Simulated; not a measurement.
DFT, PBE, plane waves, the program's default PAW files, spin-polarised: Fe(100) slab of 6 layers, 1x1, N adatom, atoms displaced (Fe6N), unrelaxed, 7 atoms, spin-polarised from a ferromagnetic start (3 μB on Fe). Basis and mesh were picked for this test and aren't claimed converged.

| Item | Result |
|---|---|
| cell | 2.87, 2.87, 28.77 Å; 90, 90, 90° |
| distance to the nearest atom | 2.03 to 2.50 Å |
| task | single point |
| k mesh | 8×8×1 |
| hamiltonian.xc | pbe |
| kind of files | paw |
| scf.occupations.method | fermi_dirac |
| scf.occupations.width | 0.2 eV |
| output.forces | true |
| magnetization.spin_polarized | true |
| binding of workers (--pin) | off |
| k-point pools (--kpoint-pools) | 1 |
| memory maximum (--max-ram) | 8GiB |
| accuracy | medium (default) |
| basis.precision | auto (default) |
| basis.xc_grid | 2 (default) |
| scf.eigensolver.kind | auto (default) |
| scf.convergence.dr2_threshold | 1e-07 (default) |
| scf.lower_state_search | light (default) |
| k-points after symmetry (for each spin) | 34 |
| bands at the start | 75 |
| electrons | 101 |
| plane waves at Γ | 4629 |
| cutoff (eV) | 420 |
| FFT grid | 20×20×200 |
| symmetry operations | 1 |

One run each.

All on 4 threads. The settings tried:
- scf.mixing.algorithm = broyden, scf.mixing.preconditioner = auto (default)
- scf.mixing.algorithm = anderson, scf.mixing.preconditioner = auto (default)
- scf.mixing.algorithm = auto (default), scf.mixing.preconditioner = kerker
- scf.mixing.algorithm = msr1, scf.mixing.preconditioner = auto (default)
- scf.mixing.algorithm = auto (default), scf.mixing.preconditioner = ldos
- scf.mixing.algorithm = auto (default), scf.mixing.preconditioner = auto (default)
- scf.mixing.algorithm = auto (default), scf.mixing.preconditioner = local_kerker
- scf.mixing.algorithm = broyden, scf.mixing.preconditioner = none
- scf.mixing.algorithm = auto (default), scf.mixing.preconditioner = kerker_dos
- scf.mixing.algorithm = auto (default), scf.mixing.preconditioner = none

Problem. Which settings need the fewest SCF iterations (all cycles of the run, searches included), which the most, and do any fail to converge?

Solution. Fewest SCF iterations (all cycles of the run, searches included): scf.mixing.algorithm = auto (default), scf.mixing.preconditioner = auto (default) (20); scf.mixing.algorithm = msr1, scf.mixing.preconditioner = auto (default) (20); scf.mixing.algorithm = auto (default), scf.mixing.preconditioner = ldos (20). Most among those that reach the base run's result: scf.mixing.algorithm = auto (default), scf.mixing.preconditioner = kerker_dos (74); scf.mixing.algorithm = auto (default), scf.mixing.preconditioner = kerker (74). All converged.

```json
[
 {"setting": "scf.mixing.algorithm = auto (default), scf.mixing.preconditioner = auto (default)", "SCF iterations (all cycles of the run, searches included)": "20", "applications of H to a band": "196078", "end": "converged"},
 {"setting": "scf.mixing.algorithm = msr1, scf.mixing.preconditioner = auto (default)", "SCF iterations (all cycles of the run, searches included)": "20", "applications of H to a band": "196078", "end": "converged"},
 {"setting": "scf.mixing.algorithm = auto (default), scf.mixing.preconditioner = ldos", "SCF iterations (all cycles of the run, searches included)": "20", "applications of H to a band": "196078", "end": "converged"},
 {"setting": "scf.mixing.algorithm = anderson, scf.mixing.preconditioner = auto (default)", "SCF iterations (all cycles of the run, searches included)": "27", "applications of H to a band": "269265", "end": "converged"},
 {"setting": "scf.mixing.algorithm = auto (default), scf.mixing.preconditioner = local_kerker", "SCF iterations (all cycles of the run, searches included)": "29", "applications of H to a band": "219445", "end": "converged"},
 {"setting": "scf.mixing.algorithm = broyden, scf.mixing.preconditioner = auto (default)", "SCF iterations (all cycles of the run, searches included)": "33", "applications of H to a band": "310321", "end": "converged"},
 {"setting": "scf.mixing.algorithm = auto (default), scf.mixing.preconditioner = none", "SCF iterations (all cycles of the run, searches included)": "36", "applications of H to a band": "301464", "end": "converged"},
 {"setting": "scf.mixing.algorithm = broyden, scf.mixing.preconditioner = none", "SCF iterations (all cycles of the run, searches included)": "41", "applications of H to a band": "385917", "end": "converged"},
 {"setting": "scf.mixing.algorithm = auto (default), scf.mixing.preconditioner = kerker", "SCF iterations (all cycles of the run, searches included)": "74", "applications of H to a band": "812369", "end": "converged"},
 {"setting": "scf.mixing.algorithm = auto (default), scf.mixing.preconditioner = kerker_dos", "SCF iterations (all cycles of the run, searches included)": "74", "applications of H to a band": "837645", "end": "converged"}
]
```

15 planned settings were not run, for want of time.

Keys are those of the program.
